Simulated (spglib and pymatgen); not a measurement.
**Mn2InSbO6: a form to analyse**

Space group P1 (No. 1); a = 6.3599 Å, b = 6.3823 Å, c = 6.3878 Å, α = 90.95°, β = 90.96°, γ = 90.75°

```csv
atom,site,symmetry,x,y,z
Mn,1a,1,0.5611,0.0550,0.7476
Mn,1a,1,0.9427,0.2480,0.4374
Mn,1a,1,0.2529,0.4315,0.9457
Mn,1a,1,0.4378,0.9508,0.2510
In,1a,1,0.0604,0.7505,0.5646
In,1a,1,0.7464,0.5655,0.0562
Sb,1a,1,0.4982,0.4977,0.4998
Sb,1a,1,0.0013,0.0033,0.0005
O,1a,1,0.0417,0.6968,0.9107
O,1a,1,0.7018,0.9080,0.0441
O,1a,1,0.9131,0.0377,0.6980
O,1a,1,0.9551,0.3031,0.0921
O,1a,1,0.2993,0.0892,0.9570
O,1a,1,0.0900,0.9570,0.3004
O,1a,1,0.8005,0.5755,0.4188
O,1a,1,0.5733,0.4230,0.7987
O,1a,1,0.4177,0.7969,0.5716
O,1a,1,0.1970,0.4321,0.5754
O,1a,1,0.4325,0.5751,0.1996
O,1a,1,0.5774,0.2032,0.4306
```

**Question.** Treat the ions as point charges Mn +2, In +3, Sb +5, O -2: what are the Madelung potentials and the lattice sum per formula unit?

**Answer.** Ewald energy -362.38 eV per Mn2InSbO6 (-34964 kJ/mol). Potentials: Mn (1a at 0.561, 0.055, 0.748) -24.53 V, Mn (1a at 0.943, 0.248, 0.437) -24.21 V, Mn (1a at 0.253, 0.432, 0.946) -24.06 V, Mn (1a at 0.438, 0.951, 0.251) -24.49 V, In (1a at 0.060, 0.751, 0.565) -30.90 V, In (1a at 0.746, 0.566, 0.056) -30.97 V, Sb (1a at 0.498, 0.498, 0.500) -49.48 V, Sb (1a at 0.001, 0.003, 0.001) -49.50 V, O (1a at 0.042, 0.697, 0.911) 25.01 V, O (1a at 0.702, 0.908, 0.044) 24.10 V, O (1a at 0.913, 0.038, 0.698) 24.05 V, O (1a at 0.955, 0.303, 0.092) 24.09 V, O (1a at 0.299, 0.089, 0.957) 22.94 V, O (1a at 0.090, 0.957, 0.300) 24.13 V, O (1a at 0.800, 0.576, 0.419) 24.79 V, O (1a at 0.573, 0.423, 0.799) 24.00 V, O (1a at 0.418, 0.797, 0.572) 23.71 V, O (1a at 0.197, 0.432, 0.575) 23.80 V, O (1a at 0.432, 0.575, 0.200) 23.86 V, O (1a at 0.577, 0.203, 0.431) 22.72 V (zero of potential: the cell average). This is the point-charge term alone, without repulsion, polarisation or covalency.

The structure is the DFT-relaxed one (GGA, GGA+U or r2SCAN) of Materials Project entry mp-1222032. By spglib and pymatgen, symprec 0.01 Å.
